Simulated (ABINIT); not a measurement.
ABINIT 10.0.3, DFT, PBE, plane waves, JTH v2.0 PBE PAW: SrSbPt, atoms displaced (from the phase in space group 187, mp-8605), 3 atoms. Basis and mesh were picked for this test and aren't claimed converged.

```
Item                                                                 Value
----------------------------------------  --------------------------------
cell                                      4.51, 4.51, 4.64 Å; 90, 90, 120°
distance to the nearest atom                                2.57 to 3.39 Å
task                                                                   scf
ecut                                                                 15 Ha
pawecutdg                                                            30 Ha
nband                                                                   24
k mesh (ngkpt)                                                       4×4×4
shiftk                                                               0×0×0
nstep                                                                  100
tolvrs                                                               1e-09
occopt                                                                   7
tsmear                                                            0.002 Ha
prtwf                                                                    0
prtden                                                                   0
paral_kgb                                                                1
ranks over k-points and spins (np_spkpt)                                 2
ranks over bands (npband)                                                1
ranks over FFT planes (npfft)                                            1
bands a rank in one block (bandpp)                                      24
wfoptalg                                                               114
nline                                                          4 (default)
dielng                                                   1.07748 (default)
kptopt                                                         1 (default)
k-points after symmetry                                                 36
bands                                                                   24
symmetry operations                                                      1
```

Settings of this run: diemac = 12, npulayit = 7, diemix = 0.2, iprcel = 0, iscf = 17; 2 ranks.

```
iteration  deltaE (Ha)     residm      nres2
---------  -----------  ---------  ---------
1           -1.408E+02  8.691E-04  2.016E+00
2            3.962E-03  1.167E-05  1.010E+00
3            4.544E-03  1.529E-05  2.040E-01
4            1.730E-03  4.515E-06  2.840E-02
5           -1.249E-04  3.737E-07  2.338E-02
6            1.545E-04  3.017E-08  7.259E-04
7           -2.731E-06  1.565E-09  4.175E-04
8            1.932E-08  5.062E-10  1.514E-05
9           -1.123E-07  9.262E-11  1.016E-05
10          -8.097E-08  8.655E-12  1.216E-06
11          -8.632E-08  2.081E-12  6.868E-07
12          -5.467E-08  4.761E-13  4.582E-07
13          -3.398E-08  4.805E-14  2.756E-07
14          -2.182E-08  1.296E-14  1.736E-07
15          -1.423E-08  4.801E-15  1.113E-07
16          -9.134E-09  2.700E-15  7.154E-08
17          -5.812E-09  5.691E-16  4.614E-08
18          -3.683E-09  3.231E-14  2.892E-08
19          -2.394E-09  3.348E-15  1.851E-08
20          -1.553E-09  2.299E-16  1.185E-08
21          -1.019E-09  1.735E-16  7.591E-09
22          -6.275E-10  2.204E-17  4.885E-09
23          -3.749E-10  2.004E-17  3.119E-09
24          -2.648E-10  1.035E-17  1.994E-09
25          -1.491E-10  3.429E-18  1.273E-09
26          -9.567E-11  2.682E-17  8.125E-10
```

It converged after 26 SCF iterations.

### Question
The cycle is slow. Which setting should be changed?

### Answer
This is not unique; one that fits is diemix = 0.7 (default) (10 SCF iterations) or diemix = 1 (11 SCF iterations), all else kept. The first change moves the result by: energy under 0.001 meV/atom, forces (largest component) 0.0011 meV/Å, pressure under 0.001 GPa. Counts are of single runs.
